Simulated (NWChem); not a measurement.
CH$_{2}$Cl$_{2}$F$_{2}$Si; SMILES FC[Si](F)(Cl)Cl

```xyz
8

F     -0.9846    -2.4136    -0.0622
C     -1.3437    -1.1323    -0.3957
Si    -0.0757     0.1006     0.2317
F     -0.0280     0.0868     1.8410
Cl     1.7945    -0.3300    -0.4500
Cl    -0.6498     1.9687    -0.3658
H     -2.3307    -0.8929     0.0406
H     -1.4382    -1.0415    -1.4926
```
Atoms are numbered in this order, from 1.

All runs: NWChem. Pople sets run with spherical d functions. The geometry was optimised at PBE0/def2-SVP. Vzz is the largest principal value of the second derivative of the potential at the nucleus (NWChem prints the opposite sign); η is the asymmetry. Non-relativistic.

For level PBE/6-31G*:

```
Quantity        Result
--------------  ------
Vzz Cl5 (a.u.)   2.105
Vzz Cl6 (a.u.)   2.038
```

### Question
Estimate the same quantities for level PBE/cc-pVTZ.

### Answer
- Vzz Cl5 (a.u.) = 1.973
- Vzz Cl6 (a.u.) = 1.920
